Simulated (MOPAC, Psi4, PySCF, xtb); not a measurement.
Interaction energy of CH2O ··· Na+ (SMILES C=O and [Na+]) (charge +1). Monomers: optimised at B3LYP-D3(BJ) (def2-TZVP), held rigid. Orientation: lowest of the rigid-body minima from ten starts at GFN2-xTB (searched outside a hard wall at short contacts). R is the distance of the centres of mass, along which the second monomer moves. The shortest distances reach bonding range, where SAPT0 and rigid monomers are unreliable.

Geometry at R = 2.72 Å (first 4 atoms: monomer A):
```
5

C     -0.0058     0.0008    -0.0002
O      1.1808    -0.1591     0.0599
H     -0.7133    -0.8510    -0.0195
H     -0.4617     1.0093    -0.0402
Na     3.2570    -0.5843     0.1158
```

- PM7, restricted, heats of formation (MOPAC)
- revPBE/def2-TZVP, counterpoise-corrected (Psi4)
- RKS-B3LYP/6-31G* = restricted B3LYP/6-31G*, spherical d, no counterpoise correction in PySCF
- PBE/def2-TZVP, counterpoise-corrected (Psi4)
- GFN1-xTB (xtb)

Interaction energies in kJ/mol (negative: bound); R is the distance of the centres of mass, d the O2···Na5 distance.

| R / Å | d / Å | PM7 | revPBE/def2-TZVP | RKS-B3LYP/6-31G* | PBE/def2-TZVP | GFN1-xTB |
|---|---|---|---|---|---|---|
| 2.72 | 2.12 | -107.78 | -92.59 | -120.10 | -99.86 | -119.59 |
| 2.84 | 2.24 | -113.52 | -94.79 | -119.62 | -100.58 | -117.44 |
| 3.06 | 2.46 | -105.90 | -89.44 | -109.64 | -93.15 | -110.63 |
| 3.41 | 2.81 | -83.65 | -73.73 | -87.82 | -75.48 | -97.89 |
| 3.67 | 3.07 | -69.92 | -62.49 | -73.23 | -63.48 | -86.98 |
| 4.16 | 3.56 | -52.19 | -45.97 | -52.42 | -46.37 | -66.25 |
| 4.86 | 4.26 | -37.70 | -31.29 | -34.83 | -31.54 | -42.93 |
| 5.97 | 5.37 | -25.12 | -19.39 | -21.22 | -19.58 | -23.06 |
| 7.20 | 6.60 | -16.68 | -12.84 | -13.33 | -12.98 | -14.38 |

Lowest grid point: PM7 -113.52 kJ/mol at R = 2.84 Å; revPBE/def2-TZVP -94.79 kJ/mol at R = 2.84 Å; RKS-B3LYP/6-31G* -120.10 kJ/mol at R = 2.72 Å; PBE/def2-TZVP -100.58 kJ/mol at R = 2.84 Å; GFN1-xTB -119.59 kJ/mol at R = 2.72 Å.
